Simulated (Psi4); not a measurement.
Psi4 input (wB97X-D/6-311+G**):

```
memory 1500 MB

molecule {
0 1
N    -0.00000000   -0.00000000   -1.84027993
C    -0.00000000   -0.00000000   -0.68801003
C     0.00000000    0.00000000    0.68801003
N     0.00000000    0.00000000    1.84027993
symmetry c1
no_reorient
no_com
}

set {
  basis 6-311+G**
  reference rks
  scf_type pk
  dft_radial_points 99
  dft_spherical_points 590
  e_convergence 1e-8
  d_convergence 1e-7
  maxiter 150
}

e = energy('wb97x-d')
print_out(f'\nFINAL {e:.10f} DIPOLE {variable("CURRENT DIPOLE")[0]:.6f} {variable("CURRENT DIPOLE")[1]:.6f} {variable("CURRENT DIPOLE")[2]:.6f}\n')
```

From the last part of the output:

```
    One-Electron Energy =                -401.8839039488102571
    Two-Electron Energy =                 156.2533850246039719
    DFT Exchange-Correlation Energy =     -17.0448994971886769
    Empirical Dispersion Energy =          -0.0003217537079960
    VV10 Nonlocal Energy =                  0.0000000000000000
    Total Energy =                       -185.6279480192340827

Computation Completed

Properties will be evaluated at   0.000000,   0.000000,   0.000000 [a0]

Properties computed using the SCF density matrix

 Multipole Moments:

 ------------------------------------------------------------------------------------
     Multipole            Electronic (a.u.)      Nuclear  (a.u.)        Total (a.u.)
 ------------------------------------------------------------------------------------

 L = 1.  Multiply by 2.5417464519 to convert [e a0] to [Debye]
 Dipole X            :          0.0000000            0.0000000            0.0000000
 Dipole Y            :          0.0000000            0.0000000            0.0000000
 Dipole Z            :          0.0000000            0.0000000            0.0000000
 Magnitude           :                                                    0.0000000

 ------------------------------------------------------------------------------------

FINAL -185.6279480192 DIPOLE 0.000000 0.000000 0.000000

*** Psi4 exiting successfully. Buy a developer a beer!
```
